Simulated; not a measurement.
# HgO: one structure

A model phase of HgO is hexagonal.

Simulated powder pattern, Fe Kα, λ = 1.93735 Å (kinematic, ideal powder, no thermal factors, no anomalous dispersion; the 18 strongest lines at most, above 1 %, up to 2θ = 90°):

```csv
2θ (°),I/Imax (%)
34.17,33
38.57,29
39.39,100
52.47,19
61.18,26
70.33,24
71.97,4.2
74.69,28
75.23,18
82.68,3.2
84.76,5.3
```

Question: What lattice and cell parameters give these lines?

Answer: Centring P, a = 3.807 Å, b = 3.807 Å, c = 5.866 Å, α = 90.00°, β = 90.00°, γ = 120.00°. Lines: 34.17° (1 0 -1 0), 38.57° (0002), 39.39° (1 0 -1 1), 52.47° (1 0 -1 2), 61.18° (1 1 -2 0), 70.33° (1 0 -1 3), 71.97° (2 0 -2 0), 74.69° (1 1 -2 2), 75.23° (2 0 -2 1), 82.68° (0004), 84.76° (2 0 -2 2). The structure behind the pattern has space group P6₃mc (No. 186); the lines alone need not fix it.

Cell and atoms are relaxed ones (PBE, not spin-polarised, no dispersion term). The cell is a decorated prototype, which may or may not be a known phase. Analysis: spglib and pymatgen, 0.01 Å.
